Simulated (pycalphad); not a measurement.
An equivalent pycalphad script:

```python
from pycalphad import Database, equilibrium, calculate, variables as v
import numpy as np
db = Database('COST507.tdb')
comps = ['TA', 'TI', 'VA']
phases = ['BCC_A2', 'HCP_A3', 'LIQUID']
eq = equilibrium(db, comps, phases, {v.X('TI'): 0.1477, v.T: np.arange(3500, 499, -75), v.P: 101325, v.N: 1}, output=['HM', 'SM'])
```

All values are pycalphad results on the COST 507 light-alloy database (1999) (1 atm), not direct measurements. The data set is of 1999 and partly superseded. Amounts are mole fractions of atoms. Kinetics are ignored, which matters at the lower temperatures.

Results at three of the temperatures:

```
T = 3350.00 K, P = 101325 Pa, N = 1 mol of atoms
G = -291247 J/mol, H = 133548 J/mol, S = 126.80 J/(mol K)  (SER reference)
chemical potentials (J/mol): Ta -284112, Ti -332417
phase             fraction      x(Ta)      x(Ti)
LIQUID              1.0000     0.8523     0.1477
```

```
T = 2075.00 K, P = 101325 Pa, N = 1 mol of atoms
G = -150301 J/mol, H = 53311 J/mol, S = 98.13 J/(mol K)  (SER reference)
chemical potentials (J/mol): Ta -149030, Ti -157636
phase             fraction      x(Ta)      x(Ti)
BCC_A2              1.0000     0.8523     0.1477
```

```
T = 800.00 K, P = 101325 Pa, N = 1 mol of atoms
G = -40677 J/mol, H = 15496 J/mol, S = 70.22 J/(mol K)  (SER reference)
chemical potentials (J/mol): Ta -41560, Ti -35584
phase             fraction      x(Ta)      x(Ti)
BCC_A2              1.0000     0.8523     0.1477
```

Changes of the phase set, refined by bisection:

```csv
T (°C),phases above,phases below
2781.6,liquid,bcc + liquid
2580.5,bcc + liquid,bcc
381.0,bcc,bcc + hcp
```

BCC_A2 is bcc.
